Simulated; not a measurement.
**Input and output of a self-consistent single point for Mg6ZrGa (Amm2, 8 atoms in the cell) (unnamed code)**

Method of the run: PBEsol, default PAW files made with PBE (plane waves; the unnamed code).

The input file:

Input for a build of the unnamed code from before 0.2:
```yaml
crystal:
  lattice:
    - [4.886470, 0.000000, 0.000000]
    - [0.000000, 3.200730, 5.504890]
    - [0.000000, -3.200730, 5.504890]
  atoms:
    - { symbol: Mg, position: [0.000000, 0.334060, 0.828640] }
    - { symbol: Mg, position: [0.000000, 0.828640, 0.334060] }
    - { symbol: Mg, position: [0.000000, 0.333910, 0.333910] }
    - { symbol: Mg, position: [0.500000, 0.166140, 0.666620] }
    - { symbol: Mg, position: [0.500000, 0.666620, 0.166140] }
    - { symbol: Mg, position: [0.500000, 0.167540, 0.167540] }
    - { symbol: Zr, position: [0.000000, 0.824030, 0.824030] }
    - { symbol: Ga, position: [0.500000, 0.679080, 0.679080] }
basis:
  ecutwfc: 420.0
kpoints:
  mp_grid: { grid: [4, 3, 3], shift: [0.5, 0.5, 0.5] }
hamiltonian:
  xc: pbesol
  pseudopotentials: { kind: paw }
scf:
  occupations: { method: fermi_dirac, width: 0.136 }
output:
  forces: true
  eigenvalues: true
  stress: true
```

Output (repeated stretches shortened):

```
WARN dft: RAYON_NUM_THREADS=1 ignored (pool sized by the plan → 1); use --threads N
scf.n_bands auto-derived: 52 (N_el = 85.0; filled up to band 43; 51 by the electrons, moments and atoms)
Pseudopotentials: kind: paw
Pseudopotential: Mg, paw, valence charge 10
Pseudopotential: Zr, paw, valence charge 12
Pseudopotential: Ga, paw, valence charge 13
Crystal: 8 atoms, lattice volume = 172.196 Å³
Basis set: ecut = 420 eV, 3421 PW (Γ), exchange–correlation on 72×90×90 points (8 copies of the dense FFT grid, shifted against one another)
Bands: 52, of which v1, the nominal top of the filled ones, is band 43 counted from 1 (42 counted from 0)
Symmetry: 4 space group operations
Space group: Amm2 (ITA 38), of the structure as read, at distance tolerance 5.6e-5 Å
k-points: 8 of 36 (time reversal used)
PAW frozen core: Mg, regenerated for the run's functional, and the local potential with it
PAW frozen core: Zr, regenerated for the run's functional, and the local potential with it
PAW frozen core: Ga, regenerated for the run's functional, and the local potential with it
Initial density: superposition of atomic densities (neutral atoms: chi_scale 0, normalization atom), corrected by the library's trained network
Initial wavefunctions: pseudopotential atomic-orbital guess
Eigensolver: davidson
Functional: x = pbesol(κ = 0.804, μ = 0.12345679012345678), c = pbesol(β = 0.046)
SCF iter   1: F=—  HF=-19344.470763 eV  |F-HF|=—  |Δ(HF+E_count)|=         —  Δρ=3.22e-3  dr2=2.60e-2  ethr=1.77e-3  ⟨swp⟩=7.5  Hψ=1564  notcnv=0
all-band conjugate gradients solve this SCF's bands
preconditioner: auto → Kerker (q_TF=auto, 2.425 Å⁻¹)
SCF iter   2: F=—  HF=-19344.463344 eV  |F-HF|=—  |Δ(HF+E_count)|=   7.42e-3  Δρ=1.52e-3  dr2=4.27e-3  ethr=3.06e-5  ⟨swp⟩=2.1  Hψ=583  notcnv=0
SCF iter   3: F=—  HF=-19344.462606 eV  |F-HF|=—  |Δ(HF+E_count)|=   7.38e-4  Δρ=5.72e-4  dr2=7.90e-4  ethr=5.02e-6  ⟨swp⟩=2.0  Hψ=710  notcnv=0
SCF iter   4: F=—  HF=-19344.462469 eV  |F-HF|=—  |Δ(HF+E_count)|=   1.37e-4  Δρ=1.61e-4  dr2=4.82e-5  ethr=9.30e-7  ⟨swp⟩=2.0  Hψ=526  notcnv=0
SCF iter   5: F=—  HF=-19344.462360 eV  |F-HF|=—  |Δ(HF+E_count)|=   1.09e-4  Δρ=7.21e-5  dr2=9.03e-6  ethr=5.68e-8  ⟨swp⟩=2.4  Hψ=700  notcnv=0
SCF iter   6: F=—  HF=-19344.462354 eV  |F-HF|=—  |Δ(HF+E_count)|=   5.94e-6  Δρ=3.06e-5  dr2=1.53e-6  ethr=1.06e-8  ⟨swp⟩=2.0  Hψ=524  notcnv=0
SCF iter   7: F=—  HF=-19344.462354 eV  |F-HF|=—  |Δ(HF+E_count)|=   2.30e-7  Δρ=8.46e-6  dr2=1.58e-7  ethr=1.80e-9  ⟨swp⟩=2.0  Hψ=508  notcnv=0
SCF iter   8: F=-19344.462354 eV  HF=-19344.462354 eV  |F-HF|=3.91e-9  |Δ(HF+E_count)|=   2.09e-8  Δρ=1.58e-6  dr2=7.34e-9  ethr=1.18e-10  ⟨swp⟩=4.8  Hψ=1364  notcnv=0
SCF 1 converged in 8 iterations: F = -19344.462354 eV  dr2 = 7.34e-9
SCF converged after 8 iterations
Free energy (F): -19344.462354 eV
Harris-Foulkes:  -19344.462354 eV  (|F-HF|=3.91e-9)
Internal energy: -19344.213031 eV  (E = F + TS)
E sigma→0 (E₀):  -19344.337692 eV
Entropy (-TS):   -0.249323 eV (-31.165 meV/atom)
Fermi energy:    7.344939 eV
--- Per-component energies (eV) ---
  E_band       = -2257.726929
  E_kinetic    = 897.505430
  E_local      = -12141.492473  (includes V_loc(G=0)·N_el)
  E_nonlocal   = 1084.156106
  E_hartree    = 4509.027642
  E_xc         = -398.192364
  E_vxc        = -467.754143  (∫ρ·V_xc dr)
  E_paw        = -6534.008125  (= ΣΔE_a)
  E_vpaw       = -648.198801  (= ΣTr[D̂ρ^β])
  E_aug_tail   = -0.000106  (compensation charges beyond the density's cutoff)
  E_ewald      = -6762.591013
  E_core_change = 1.381872  (= ΣΔE_core)
  E_smearing   = -0.249323  (= −TS)
  E_closure    = 0.000000  (closes the sum)
  Σ components = -19344.462354   (vs F -19344.462354, Δ=0.00e0)
--- Forces (eV/Å), atoms counted from 1 ---
  atom   1  Mg    -0.00000000    -0.03487409    -0.05455143
  atom   2  Mg    -0.00000000     0.03487409    -0.05455143
  atom   3  Mg    -0.00000000    -0.00000000    -0.04454658
  atom   4  Mg     0.00000000    -0.02445517     0.01676857
  atom   5  Mg     0.00000000     0.02445517     0.01676857
  atom   6  Mg    -0.00000000     0.00000000     0.01608437
  atom   7  Zr     0.00000000     0.00000000    -0.04233374
  atom   8  Ga    -0.00000000    -0.00000000     0.14635505
  max |Σ_I F_I| component: 6.63e-6 eV/Å
--- Stress (GPa, compression-positive) ---
       -1.370741       0.000000       0.000000
        0.000000      -0.765977      -0.000000
        0.000000      -0.000000      -1.213095
  P = ⅓ Tr σ = -1.1166 GPa (-11.166 kbar)
  The stress holds the Pulay correction. Without it, at fixed plane waves, as pw.x and ABINIT print it: P = -1.1240 GPa
--- Band table (eV; the first three rows and the last of 8) ---
  k-point 0: bands = ["-68.4358", "-67.9381", "-67.9372", "-67.9307", "-67.9297", "-67.7063", "-41.5306", "-35.3786", "-35.3784", "-35.3782", "-34.9013", "-34.8983", "-34.8938", "-34.8928", "-34.8868", "-34.8865", "-34.8846", "-34.8820", "-34.8603", [...]
  k-point 1: bands = ["-68.4358", "-67.9379", "-67.9374", "-67.9304", "-67.9299", "-67.7063", "-41.5307", "-35.3786", "-35.3784", "-35.3781", "-34.8975", "-34.8945", "-34.8934", "-34.8931", "-34.8894", "-34.8865", "-34.8862", "-34.8853", "-34.8599", [...]
  k-point 2: bands = ["-68.4358", "-67.9379", "-67.9374", "-67.9304", "-67.9299", "-67.7063", "-41.5306", "-35.3786", "-35.3784", "-35.3782", "-34.8977", "-34.8945", "-34.8934", "-34.8931", "-34.8894", "-34.8865", "-34.8862", "-34.8853", "-34.8599", [...]
  k-point 7: bands = ["-68.4358", "-67.9380", "-67.9371", "-67.9308", "-67.9298", "-67.7063", "-41.5306", "-35.3786", "-35.3784", "-35.3781", "-34.9003", "-34.8991", "-34.8972", "-34.8954", "-34.8862", "-34.8823", "-34.8817", "-34.8801", "-34.8635", [...]
```

The run converged in 8 iterations.

The starting cell comes from a database of computed structures (which also holds hypothetical and non-ambient phases and stackings), without a prior relaxation at this level. The unnamed code's pressure includes its estimate of the finite-basis (Pulay) stress.
